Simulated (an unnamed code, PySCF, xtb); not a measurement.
Potential energy surface of Mg₃ (cation, charge +1), lowest doublet found (which spin is the ground state isn't settled by this scan): linear chain of 3 equally spaced Mg atoms, symmetric stretch. Scanned: Mg-Mg spacing.

GFN1-xTB (xtb); UKS-B3LYP/6-31G* = unrestricted B3LYP/6-31G*, spherical d in PySCF; UKS-B3LYP/LANL2DZ = PySCF with unrestricted B3LYP/LANL2DZ, with its core potentials past Ne; FCI/cc-pVTZ = full CI/cc-pVTZ, frozen core in the unnamed code.

Energies relative to the lowest point of each profile, in kcal/mol; the last columns give the difference from FCI:

```json
[
 {"r / Å": "2.42", "GFN1-xTB": "—", "UKS-B3LYP/6-31G*": "32.6", "UKS-B3LYP/LANL2DZ": "31.8", "FCI/cc-pVTZ": "35.4", "GFN1-xTB − FCI/cc-pVTZ": "—", "UKS-B3LYP/6-31G* − FCI/cc-pVTZ": "-2.7", "UKS-B3LYP/LANL2DZ − FCI/cc-pVTZ": "-3.5"},
 {"r / Å": "2.67", "GFN1-xTB": "—", "UKS-B3LYP/6-31G*": "9.7", "UKS-B3LYP/LANL2DZ": "8.8", "FCI/cc-pVTZ": "10.6", "GFN1-xTB − FCI/cc-pVTZ": "—", "UKS-B3LYP/6-31G* − FCI/cc-pVTZ": "-0.8", "UKS-B3LYP/LANL2DZ − FCI/cc-pVTZ": "-1.8"},
 {"r / Å": "2.88", "GFN1-xTB": "0.0", "UKS-B3LYP/6-31G*": "2.0", "UKS-B3LYP/LANL2DZ": "1.4", "FCI/cc-pVTZ": "2.0", "GFN1-xTB − FCI/cc-pVTZ": "-2.0", "UKS-B3LYP/6-31G* − FCI/cc-pVTZ": "-0.1", "UKS-B3LYP/LANL2DZ − FCI/cc-pVTZ": "-0.6"},
 {"r / Å": "3.10", "GFN1-xTB": "1.3", "UKS-B3LYP/6-31G*": "0.0", "UKS-B3LYP/LANL2DZ": "0.0", "FCI/cc-pVTZ": "0.0", "GFN1-xTB − FCI/cc-pVTZ": "1.3", "UKS-B3LYP/6-31G* − FCI/cc-pVTZ": "0.0", "UKS-B3LYP/LANL2DZ − FCI/cc-pVTZ": "0.0"},
 {"r / Å": "3.32", "GFN1-xTB": "4.2", "UKS-B3LYP/6-31G*": "1.3", "UKS-B3LYP/LANL2DZ": "1.8", "FCI/cc-pVTZ": "1.9", "GFN1-xTB − FCI/cc-pVTZ": "2.3", "UKS-B3LYP/6-31G* − FCI/cc-pVTZ": "-0.5", "UKS-B3LYP/LANL2DZ − FCI/cc-pVTZ": "0.0"},
 {"r / Å": "3.56", "GFN1-xTB": "8.1", "UKS-B3LYP/6-31G*": "4.5", "UKS-B3LYP/LANL2DZ": "5.4", "FCI/cc-pVTZ": "6.1", "GFN1-xTB − FCI/cc-pVTZ": "2.0", "UKS-B3LYP/6-31G* − FCI/cc-pVTZ": "-1.6", "UKS-B3LYP/LANL2DZ − FCI/cc-pVTZ": "-0.7"},
 {"r / Å": "3.88", "GFN1-xTB": "13.5", "UKS-B3LYP/6-31G*": "9.4", "UKS-B3LYP/LANL2DZ": "10.5", "FCI/cc-pVTZ": "13.0", "GFN1-xTB − FCI/cc-pVTZ": "0.5", "UKS-B3LYP/6-31G* − FCI/cc-pVTZ": "-3.6", "UKS-B3LYP/LANL2DZ − FCI/cc-pVTZ": "-2.5"},
 {"r / Å": "4.25", "GFN1-xTB": "18.5", "UKS-B3LYP/6-31G*": "14.3", "UKS-B3LYP/LANL2DZ": "15.6", "FCI/cc-pVTZ": "20.8", "GFN1-xTB − FCI/cc-pVTZ": "-2.3", "UKS-B3LYP/6-31G* − FCI/cc-pVTZ": "-6.5", "UKS-B3LYP/LANL2DZ − FCI/cc-pVTZ": "-5.2"},
 {"r / Å": "4.65", "GFN1-xTB": "21.7", "UKS-B3LYP/6-31G*": "18.0", "UKS-B3LYP/LANL2DZ": "19.5", "FCI/cc-pVTZ": "27.9", "GFN1-xTB − FCI/cc-pVTZ": "-6.3", "UKS-B3LYP/6-31G* − FCI/cc-pVTZ": "-9.9", "UKS-B3LYP/LANL2DZ − FCI/cc-pVTZ": "-8.4"},
 {"r / Å": "5.27", "GFN1-xTB": "23.3", "UKS-B3LYP/6-31G*": "20.9", "UKS-B3LYP/LANL2DZ": "22.8", "FCI/cc-pVTZ": "36.0", "GFN1-xTB − FCI/cc-pVTZ": "-12.6", "UKS-B3LYP/6-31G* − FCI/cc-pVTZ": "-15.1", "UKS-B3LYP/LANL2DZ − FCI/cc-pVTZ": "-13.2"},
 {"r / Å": "5.89", "GFN1-xTB": "23.2", "UKS-B3LYP/6-31G*": "21.8", "UKS-B3LYP/LANL2DZ": "23.9", "FCI/cc-pVTZ": "40.8", "GFN1-xTB − FCI/cc-pVTZ": "-17.7", "UKS-B3LYP/6-31G* − FCI/cc-pVTZ": "-19.0", "UKS-B3LYP/LANL2DZ − FCI/cc-pVTZ": "-16.9"},
 {"r / Å": "6.82", "GFN1-xTB": "—", "UKS-B3LYP/6-31G*": "21.6", "UKS-B3LYP/LANL2DZ": "23.8", "FCI/cc-pVTZ": "44.4", "GFN1-xTB − FCI/cc-pVTZ": "—", "UKS-B3LYP/6-31G* − FCI/cc-pVTZ": "-22.8", "UKS-B3LYP/LANL2DZ − FCI/cc-pVTZ": "-20.6"},
 {"r / Å": "7.75", "GFN1-xTB": "—", "UKS-B3LYP/6-31G*": "20.9", "UKS-B3LYP/LANL2DZ": "23.1", "FCI/cc-pVTZ": "45.9", "GFN1-xTB − FCI/cc-pVTZ": "—", "UKS-B3LYP/6-31G* − FCI/cc-pVTZ": "-25.1", "UKS-B3LYP/LANL2DZ − FCI/cc-pVTZ": "-22.8"},
 {"r / Å": "8.99", "GFN1-xTB": "—", "UKS-B3LYP/6-31G*": "19.8", "UKS-B3LYP/LANL2DZ": "22.0", "FCI/cc-pVTZ": "46.6", "GFN1-xTB − FCI/cc-pVTZ": "—", "UKS-B3LYP/6-31G* − FCI/cc-pVTZ": "-26.8", "UKS-B3LYP/LANL2DZ − FCI/cc-pVTZ": "-24.6"},
 {"r / Å": "10.54", "GFN1-xTB": "—", "UKS-B3LYP/6-31G*": "18.7", "UKS-B3LYP/LANL2DZ": "20.9", "FCI/cc-pVTZ": "46.9", "GFN1-xTB − FCI/cc-pVTZ": "—", "UKS-B3LYP/6-31G* − FCI/cc-pVTZ": "-28.3", "UKS-B3LYP/LANL2DZ − FCI/cc-pVTZ": "-26.0"}
]
```

GFN1-xTB is furthest from FCI/cc-pVTZ at 5.89 (-17.7 kcal/mol, below); its mean absolute difference over the points is 5.2 kcal/mol.

UKS-B3LYP/6-31G* is furthest from FCI/cc-pVTZ at 10.54 (-28.3 kcal/mol, below); its mean absolute difference over the points is 10.9 kcal/mol.

UKS-B3LYP/LANL2DZ is furthest from FCI/cc-pVTZ at 10.54 (-26.0 kcal/mol, below); its mean absolute difference over the points is 9.8 kcal/mol.

A dash means that the run gave no value there, or that the column was ended at a point which the program doubted or which failed a test of continuity chosen for this set; such a test can also cut sound points.

The scan ran from 2.17 to 10.54; beyond the range shown the relaxed coordinates jump or full CI changes its symmetry label.
